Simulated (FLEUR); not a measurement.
A self-consistent single point of NiSi₂ (I4mm, 3 atoms in the cell) with FLEUR.

Method of the run: PBE, all-electron FLAPW (FLEUR), scalar-relativistic valence.

The change in words: lattice scaled by 0.98; fermiSmearingEnergy: 0.00367493 Htr → 0.00183747 Htr; kpt_div: 5 5 5 → 10 10 10; kpt_gamma: false → true. Reference geometry:
```xyz
3
Lattice="0.0000 2.6969 2.6969 2.6969 0.0000 2.6969 2.6969 2.6969 0.0000" Properties=species:S:1:pos:R:3 pbc="T T T"
Si     1.3484     1.3484     1.3484
Si     4.0453     4.0453     4.0453
Ni     0.0000     0.0000     0.0500
```

Reference input (self-consistent single point, DFT, PBE, all-electron FLAPW (FLEUR), scalar-relativistic valence): Kmax = 4.1 1/bohr; GmaxXC = 14.3 1/bohr; xcFunctional = pbe; jspins = 1; l_soc = F; mode = hist; fermiSmearingEnergy = 0.00367493 Htr; mesh (inpgen div1-3) = 5 5 5; inpgen gamma flag = false; Gmax = 14.3 1/bohr; numbands = 0; maxIterBroyd = 25. This run's input differs from it in these lines:

```diff
@@ -3,5 +3,5 @@
 &input film=f /
-0.0000000000 5.0963740396 5.0963740396
-5.0963740396 0.0000000000 5.0963740396
-5.0963740396 5.0963740396 -0.0000000000
+-0.0000000000 4.9944459919 4.9944459919
+4.9944459919 -0.0000000000 4.9944459919
+4.9944459919 4.9944459919 -0.0000000000
 1.0
@@ -15,3 +15,3 @@
 &comp jspins=1 /
-&kpt div1=5 div2=5 div3=5 /
+&kpt div1=10 div2=10 div3=10 gamma=t /
 &end /
@@ -35,3 +35,3 @@
    <cell>
-      <bzIntegration valenceElectrons="24.0" mode="hist" fermiSmearingEnergy="0.00367493">
+      <bzIntegration valenceElectrons="24.0" mode="hist" fermiSmearingEnergy="0.00183747">
          <kPointListSelection listName="default-1"/>
@@ -44,5 +44,5 @@
          <bravaisMatrix>
-            <row-1>    0.0000000000000000     5.0963740395999997     5.0963740395999997</row-1>
-            <row-2>    5.0963740395999997     0.0000000000000000     5.0963740395999997</row-2>
-            <row-3>    5.0963740395999997     5.0963740395999997     0.0000000000000000</row-3>
+            <row-1>    0.0000000000000000     4.9944459919000002     4.9944459919000002</row-1>
+            <row-2>    4.9944459919000002     0.0000000000000000     4.9944459919000002</row-2>
+            <row-3>    4.9944459919000002     4.9944459919000002     0.0000000000000000</row-3>
          </bravaisMatrix>
```

The program printed (abridged):

```
 Iteration:     1   Distance:      13.53091327 me/bohr^3
 Iteration:     2   Distance:      10.29687245 me/bohr^3
 Iteration:     3   Distance:       8.61143366 me/bohr^3
 Iteration:     4   Distance:       9.09278649 me/bohr^3
 Iteration:     5   Distance:      12.26960717 me/bohr^3
   [... 8 lines left out ...]
 Iteration:    14   Distance:       0.00017116 me/bohr^3
 Iteration:    15   Distance:       0.00041687 me/bohr^3
 Iteration:    16   Distance:       0.00006604 me/bohr^3
 Iteration:    17   Distance:       0.00000333 me/bohr^3
 Reset of history
 Run finished successfully
 Stop message:
   Structural relaxation: new displacements generated

[file out, last iteration]
             iter=     18
[...]
          total density-effective poten   -3.3100266454E+03
          total charge density-energy d   -1.0553998750E+02
 Updated energy parameters for spin:           1
[...]
 fermi energy and band-weighting factors:
    0.612735    0.612735    0.612835

[...]
FERMIE:
          first approx. to ef    (T=0)  :   0.439176 htr   (energy of the highest occ. eigenvalue)
          number of occ. states  (T=0)  :       1225
          first approx. to seigv (T=0)  :  -7.546755 htr
          sum of weights of occ. states :  12.006000
          sum of semicore charge        :   0.000000 e
FERHIS:  Fermi-Energy by histogram:
          bandgap                     :   0.000070 htr
   [... lines left out ...]
          charge neutrality (T=0)     :   0.012000    (zero if the highest occ. eigenvalue is "entirely" occupied)
     EF_NEWTON:  Adjust Fermi-Energy by Newton-Method.
 Direct bandgap for spin            1 :    4.8873651463359202E-003  Htr
 ---->    free energy=                     -2100.9339841699 htr
   [... lines left out ...]
      extrapolation for T->0
 ---->    total electron energy=           -2100.9338149380 htr
 ***** TOTAL FORCES ON ATOMS *****
 TOTAL FORCE FOR ATOM TYPE=  1  X=  2.497   Y=  2.497   Z=  2.497
                       FX_TOT= 0.000000 FY_TOT= 0.000000 FZ_TOT= 0.006510
 TOTAL FORCE FOR ATOM TYPE=  2  X=  0.000   Y=  0.000   Z=  0.093
                       FX_TOT= 0.000000 FY_TOT= 0.000000 FZ_TOT=-0.012812
```

The run converged in 17 iterations. FLEUR gives forces in its relaxation mode, with a further iteration, so its stop message speaks of a relaxation. Against the reference run the free energy rises by 41.2 meV/atom and the largest force goes from 0.546 to 0.659 eV/Å.

The starting cell has typed, rounded lattice constants, without a prior relaxation at this level. Its lattice was rescaled by up to half a per cent. One atom was moved a little off its site on purpose. For this run, on top of that: lattice scaled by 0.98. Spin polarisation is off. Values depend on the basis (sphere radii, cutoffs, local orbitals), which need not be converged. The log's line on a gap gives a spacing of levels on this mesh, which the program prints for metals too.

Cost on one core of a shared machine: roughly 2 min.
